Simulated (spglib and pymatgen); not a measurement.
An unreduced description of a crystal follows.

```xyz
12
Lattice="0.0000 3.9972 0.0000 -6.6329 -3.9972 0.0000 6.6329 3.9972 7.5727" Properties=species:S:1:pos:R:3 pbc="T T T"
Ge     0.4945     2.8456     7.2544
Ge    -2.6041     0.8470     1.4128
Ge     0.7124     0.8470     3.4680
Ge     3.8110     2.8456     5.1991
Rh    -2.0154    -1.1516     0.0398
Rh     1.3010     2.8456     4.8410
Rh     3.2223     4.8442     3.8261
Rh    -0.0941     0.8470     1.0547
Zr    -0.9149     0.8470     5.7872
Zr     2.4015     4.8442     6.6664
Zr    -1.1946     2.8456     2.8800
Zr    -4.5110    -1.1516     2.0008
```

Task: Determine the space group and list the independent atoms.

Result: Orthorhombic, point group mmm, Pearson symbol oP12; the primitive cell holds 12 atoms. Sites, in one of the equivalent choices of origin:

Space group Pnma (No. 62); a = 6.633 Å, b = 3.997 Å, c = 7.573 Å, α = 90.00°, β = 90.00°, γ = 90.00°

```
atom  site  symmetry       x       y       z
----  ----  --------  ------  ------  ------
Zr      4c       .m.  0.0211  0.2500  0.1920
Ge      4c       .m.  0.2336  0.7500  0.3857
Rh      4c       .m.  0.1448  0.2500  0.5670
```

Coordinates from mp-1101959 of the Materials Project (computed, not measured). (spglib and pymatgen; tolerance 0.01 Å.)
